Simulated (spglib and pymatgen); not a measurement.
Zr3(Cu2Ge)2 in P-62m

Space group P-62m (No. 189); a = b = 6.4050 Å, c = 4.0045 Å, α = β = 90.00°, γ = 120.00°

| atom | site | symmetry | x | y | z |
|---|---|---|---|---|---|
| Zr | 3g | m2m | 0.4085 | 0.4085 | 0.5000 |
| Cu | 1b | -62m | 0.0000 | 0.0000 | 0.5000 |
| Cu | 3f | m2m | 0.0000 | 0.2386 | 0.0000 |
| Ge | 2c | -6.. | 0.3333 | 0.6667 | 0.0000 |

### Question
What layers does a cut along (001) meet, and what is the surface unit cell?

### Answer
Surface mesh 6.405 Å × 6.405 Å, angle 120.0°, area 35.53 Å². The stacking repeats (up to a lateral shift) every 4.005 Å. Layers (atoms within 0.1 Å grouped), per mesh:

```tsv
layer	height (Å)	atoms	gap to next (Å)
1	0.00	Cu Zr3	2.00
2	2.00	Cu3 Ge2	2.00
```

The structure is the DFT-relaxed one (GGA, GGA+U or r2SCAN) of Materials Project entry mp-15985. Analysis: spglib and pymatgen, 0.01 Å.
